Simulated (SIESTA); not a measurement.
A user runs SIESTA on Ti (P1, 4 atoms in the cell) and asks whether the run is sound. The aim is a self-consistent single point with DFT, GGA revPBE, numerical atomic orbitals DZP, PseudoDojo PBE standard norm-conserving potentials (rewritten from UPF to PSML).

Cell that was meant: a = 2.9373 Å, b = 2.9373 Å, c = 9.4507 Å, α = 90.00°, β = 90.00°, γ = 120.00°.

Part of the input:

```
XC.authors                   revPBE
PAO.BasisSize                DZP
PAO.EnergyShift              0.01 Ry
PAO.SplitNorm                0.001
PAO.SplitTailNorm            false
MeshCutoff                   400 Ry
%block kgrid.MonkhorstPack
    9   0   0  0.0
```

Output, abridged:

```
reinit: Reading from file input.fdf

reinit: System Name: Ti
reinit: System Label: siesta

   [... lines left out ...]

outcell: Cell vector modules (Ang)   :    2.937260    2.937260    9.450653
outcell: Cell angles (23,13,12) (deg):     90.0000     90.0000    120.0000
outcell: Cell volume (Ang**3)        :     70.6118
new_DM -- step:     1
Initializing Density Matrix...

Attempting to read DM from file... Failed...
DM filled with atomic data:

InitMesh: MESH = 32 x 32 x 120 = 122880
InitMesh: Mesh cutoff (required, used) =   400.000   437.377 Ry

stepf: Methfessel-Paxton step function
       Using Hermite-Gauss polynomials of order  1
        iscf     Eharris(eV)        E_KS(eV)     FreeEng(eV)     dDmax    Ef(eV) dHmax(eV)
   scf:    1    -6424.023626    -6455.710457    -6455.711218 28.282385 -4.370435  7.831413
   scf:    2    -6439.297475    -6451.854865    -6451.854363  5.262473 -4.976693 12.268780
   scf:    3    -6451.626983    -6457.502607    -6457.502683  1.194182 -5.016686  7.106000
   scf:    4    -6449.346749    -6455.878639    -6455.878627  2.706672 -5.507543  8.136225
   scf:    5    -6455.446662    -6457.850637    -6457.851988  0.690843 -5.588740  6.875591
   [... 12 lines left out ...]
   scf:   18    -6459.158054    -6459.158054    -6459.159585  0.000043 -5.578042  0.000027
   scf:   19    -6459.158054    -6459.158054    -6459.159585  0.000038 -5.578043  0.000026
   scf:   20    -6459.158054    -6459.158054    -6459.159585  0.000025 -5.578045  0.000010
   scf:   21    -6459.158054    -6459.158054    -6459.159585  0.000003 -5.578045  0.000005
SCF Convergence by DM+H criterion
max |DM_out - DM_in|         :     0.0000029920
max |H_out - H_in|      (eV) :     0.0000052806
SCF cycle converged after 21 iterations

Using DM_out to compute the final energy and forces

siesta: E_KS(eV) =            -6459.1581

siesta: E_KS - E_eggbox =     -6459.1581

siesta: Atomic forces (eV/Ang):
     1    0.002020    0.003396   -0.173392
     2    0.000509    0.002864    0.109971
     3    0.005753    0.001554   -0.059275
     4    0.001106    0.006474    0.123891
   Tot    0.009387    0.014287    0.001195
   Max    0.173392
   Res    0.071370    sqrt( Sum f_i^2 / 3N )
   Max    0.173392    constrained

Stress tensor Voigt[x,y,z,yz,xz,xy] (kbar):      -28.56      -28.97      -20.92       -0.14        0.02       -0.36
   [... lines left out ...]
siesta: FreeEng =     -6459.159585
siesta: Cell volume =         70.611798 Ang**3
siesta:          26.15091376         16.78021814  kBar
   [... lines left out ...]
              0.330   0.955   0.864   1.142   0.867   0.953  -0.452  -0.440

             -0.526  -0.444  -0.451

mulliken: Qtot =       48.000

Mulliken Atomic Populations:
Atom #   charge [q] valence [e]  Species
     1     0.003269   11.996731  Ti
     2     0.005451   11.994549  Ti
     3     0.003120   11.996880  Ti
     4    -0.011839   12.011839  Ti
 Total     0.000000
```

Is this run sound? If not, what is wrong?

The run is not sound. The fault is a split norm that is too small. The second zeta is cut where the first orbital's tail holds this norm, and too small a value may not be reachable. To fix it, use the usual split norm. The run converged in 21 iterations without an error; against the sound input the free energy goes up by 74.5 meV/atom, the pressure goes from -1.18 to 2.62 GPa and the largest force goes from 0.184 to 0.173 eV/Å. The full log also holds: “* WARNING: effective split_norm is quite small. Orbitals will be very similar.”.

The sound input it was made from differs as follows (other fixes are possible):
```diff
-PAO.SplitNorm                0.001
-PAO.SplitTailNorm            false
```

With that input, the run converged in 16 iterations: free energy E − TS -6459.4577 eV; Fermi level (on the code's own zero) -5.64 eV; pressure -1.18 GPa; largest force (vector length) 0.184 eV/Å (DFT, GGA revPBE, numerical atomic orbitals DZP, PseudoDojo PBE standard norm-conserving potentials (rewritten from UPF to PSML)).

On the sound input: the starting cell was generated: these elements placed on a structure prototype, without a prior relaxation; it need not be a known phase or ordering of this composition. Its atoms were displaced at random from the sites of space group no. 194. Spin polarisation is off. Values carry the incompleteness of an atom-centred basis.
